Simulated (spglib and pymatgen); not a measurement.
Mn$_{5}$VO$_{8}$ in C2/m

```cif
data_Mn20O32V4
_chemical_formula_sum 'Mn20 V4 O32'
_space_group_name_H-M_alt 'C2/m'
_space_group_IT_number 12
_space_group_name_Hall '-C 2y'
_cell_length_a 19.46798
_cell_length_b 6.18712
_cell_length_c 5.40352
_cell_angle_alpha 90.000
_cell_angle_beta 99.960
_cell_angle_gamma 90.000
loop_
_atom_site_label
_atom_site_type_symbol
_atom_site_symmetry_multiplicity
_atom_site_Wyckoff_symbol
_atom_site_fract_x
_atom_site_fract_y
_atom_site_fract_z
_atom_site_occupancy
Mn1 Mn 4 i 0.36660 0.00000 0.24000 1
Mn2 Mn 4 h 0.50000 0.25240 0.50000 1
Mn3 Mn 8 j 0.13340 0.24370 0.25710 1
Mn4 Mn 2 a 0.00000 0.00000 0.00000 1
Mn5 Mn 2 b 0.00000 0.50000 0.00000 1
V1 V 4 i 0.28650 0.50000 0.19590 1
O1 O 8 j 0.31670 0.27130 0.36650 1
O2 O 8 j 0.44200 0.22250 0.10410 1
O3 O 4 i 0.06990 0.50000 0.39470 1
O4 O 4 i 0.05560 0.00000 0.32650 1
O5 O 4 i 0.18370 0.00000 0.08960 1
O6 O 4 i 0.69300 0.00000 0.13250 1
```

Question: How many optical modes are there at Γ, of which symmetry, and which show in IR and Raman spectra?

Answer: Point group 2/m, 28 atoms in the primitive cell, 84 modes. Γ = 22Ag + 17Bg + 18Au + 27Bu. Acoustic: Au + 2Bu. IR active: 17Au + 25Bu. Raman active: 22Ag + 17Bg. Silent: none. (Labels as in phonopy's character tables, standard setting.)

The structure is the DFT-relaxed one (GGA, GGA+U or r2SCAN) of Materials Project entry mp-1193782. Worked out with spglib and pymatgen to 0.01 Å.
